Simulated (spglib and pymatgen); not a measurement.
# Ta₂SnO₆: one structure

```cif
data_O24Sn4Ta8
_chemical_formula_sum 'Ta8 Sn4 O24'
_space_group_name_H-M_alt 'Cc'
_space_group_IT_number 9
_space_group_name_Hall 'C -2yc'
_cell_length_a 17.43268
_cell_length_b 4.92316
_cell_length_c 5.62192
_cell_angle_alpha 90.000
_cell_angle_beta 91.433
_cell_angle_gamma 90.000
loop_
_atom_site_label
_atom_site_type_symbol
_atom_site_symmetry_multiplicity
_atom_site_Wyckoff_symbol
_atom_site_fract_x
_atom_site_fract_y
_atom_site_fract_z
_atom_site_occupancy
Ta1 Ta 4 a 0.16960 0.24430 0.66330 1
Ta2 Ta 4 a 0.32910 0.25570 0.33480 1
Sn1 Sn 4 a 0.49890 0.73030 0.23670 1
O1 O 4 a 0.35610 0.03560 0.07530 1
O2 O 4 a 0.14410 0.54210 0.42920 1
O3 O 4 a 0.21890 0.06060 0.35270 1
O4 O 4 a 0.07310 0.08390 0.59440 1
O5 O 4 a 0.42670 0.41770 0.39960 1
O6 O 4 a 0.28110 0.55910 0.14640 1
```

**Question.** With the formal charges Ta +5, Sn +2, O -2, give the electrostatic site potentials and the Ewald energy per formula unit.

**Answer.** Ewald energy -426.11 eV per Ta2SnO6 (-41113 kJ/mol). Potentials: Ta (4a at 0.170, 0.244, 0.663) -49.87 V, Ta (4a at 0.329, 0.256, 0.335) -49.97 V, Sn (4a) -25.37 V, O (4a at 0.356, 0.036, 0.075) 26.25 V, O (4a at 0.144, 0.542, 0.429) 26.40 V, O (4a at 0.219, 0.061, 0.353) 29.33 V, O (4a at 0.073, 0.084, 0.594) 20.03 V, O (4a at 0.427, 0.418, 0.400) 19.85 V, O (4a at 0.281, 0.559, 0.146) 29.28 V (zero of potential: the cell average). This is the point-charge term alone, without repulsion, polarisation or covalency.

Coordinates from mp-556489 of the Materials Project (computed, not measured). (spglib and pymatgen; tolerance 0.01 Å.)
